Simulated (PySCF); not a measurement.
Gas-phase reaction: SiH₃I + 2 I₂ → 3 HI + SiI₂

Computed with PySCF (xtb for GFN2) and rigid-rotor harmonic-oscillator thermochemistry at 1 bar. Table values come from the NASA 1993 polynomials. After a fit of one offset per element over all species, the range-separated, M06-2X, PBE0/def2-QZVP and CCSD(T)/def2-TZVPP enthalpies, where run, lie to one side of the table for I₂ (+16 kJ/mol): a fault of the table's entry, another state or a shared error of the levels is possible; this was not checked at source. † marks an energy on the PBE0/def2-TZVP geometry and frequencies; other levels use their own. All species are closed-shell singlets. I: scalar-relativistic def2 core potential, no spin-orbit coupling. The harmonic model lacks anharmonicity and excited electronic states, which grow with temperature; levels with a mode under 35 cm⁻¹ are left out. Soft modes under 120 cm⁻¹ make the harmonic entropy rough for SiI₂. The table's entry may be an old estimate for SiH₃I, SiI₂ (not checked at source).

log10 K (1 bar standard state):

```csv
T (K),table,GFN2-xTB,HF/def2-TZVP†,M06-2X/def2-TZVP†
500,2.7,-3.7,2.0,3.1
800,4.7,0.7,4.3,5.0
1000,5.3,2.1,5.0,5.5
1400,6.0,3.7,5.8,6.2
2000,6.4,4.8,6.3,6.6
```
Ten kJ in ΔG° is worth 1.04 decades in K at 500 K and 0.26 at 2000 K.
